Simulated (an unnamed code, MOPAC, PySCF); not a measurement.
Isomers of C4H10O: 1 is CC(C)(C)O, 2 is C(C)CCO; one conformer of each (the lowest of an xTB search), B3LYP-D3(BJ)/def2-TZVP minima.
Isomer 1 (charge 0, multiplicity 1):
```xyz
15

C      0.295    -1.244    -0.824
C     -0.017     0.115    -0.209
C      1.137     0.591     0.675
C     -1.324     0.067     0.583
O     -0.165     1.005    -1.329
H      1.211    -1.189    -1.413
H     -0.517    -1.555    -1.481
H      0.425    -1.998    -0.047
H      2.056     0.656     0.091
H      0.923     1.580     1.089
H      1.302    -0.091     1.511
H     -1.562     1.052     0.994
H     -1.255    -0.634     1.417
H     -2.145    -0.242    -0.064
H     -0.364     1.886    -0.992
```
Isomer 2 (charge 0, multiplicity 1):
```json
[
 {"atom": "C", "x (Å)": "2.0637", "y (Å)": "0.1540", "z (Å)": "-0.4493"},
 {"atom": "C", "x (Å)": "0.6696", "y (Å)": "0.5682", "z (Å)": "0.0114"},
 {"atom": "C", "x (Å)": "-0.2924", "y (Å)": "-0.6112", "z (Å)": "0.1293"},
 {"atom": "C", "x (Å)": "-1.7039", "y (Å)": "-0.2138", "z (Å)": "0.5387"},
 {"atom": "O", "x (Å)": "-2.3381", "y (Å)": "0.6554", "z (Å)": "-0.3972"},
 {"atom": "H", "x (Å)": "2.5136", "y (Å)": "-0.5620", "z (Å)": "0.2431"},
 {"atom": "H", "x (Å)": "2.7324", "y (Å)": "1.0138", "z (Å)": "-0.5193"},
 {"atom": "H", "x (Å)": "2.0279", "y (Å)": "-0.3192", "z (Å)": "-1.4339"},
 {"atom": "H", "x (Å)": "0.7364", "y (Å)": "1.0693", "z (Å)": "0.9827"},
 {"atom": "H", "x (Å)": "0.2503", "y (Å)": "1.3017", "z (Å)": "-0.6807"},
 {"atom": "H", "x (Å)": "-0.3359", "y (Å)": "-1.1489", "z (Å)": "-0.8267"},
 {"atom": "H", "x (Å)": "0.0895", "y (Å)": "-1.3308", "z (Å)": "0.8625"},
 {"atom": "H", "x (Å)": "-1.6809", "y (Å)": "0.3440", "z (Å)": "1.4772"},
 {"atom": "H", "x (Å)": "-2.3139", "y (Å)": "-1.1104", "z (Å)": "0.7035"},
 {"atom": "H", "x (Å)": "-2.4181", "y (Å)": "0.1899", "z (Å)": "-1.2370"}
]
```

No zero-point or thermal terms.

Rows in STO-3G carry no dispersion term and start afresh at each structure. The state that PM7 reach isn't checked; PM7 holds dispersion and hydrogen-bond terms.

Programs: unnamed code (Gaussian orbitals); MOPAC for PM7 (differences of heats of formation); PySCF for STO-3G rows, the dispersion terms. Each number belongs to the level named beside it.

Problem. One of these levels gives 0.152 eV for the electronic energy of isomer 2 less that of isomer 1. Which?
(A) CAM-B3LYP-D4/def2-TZVPP
(B) HF/STO-3G
(C) PBE-D3(BJ)/def2-TZVPP
(D) PM7

Solution. B, HF/STO-3G. The others give 0.349 (PM7), 0.274 (PBE-D3(BJ)/def2-TZVPP), 0.299 (CAM-B3LYP-D4/def2-TZVPP)

The unnamed code is a quantum-chemistry and plane-wave program.
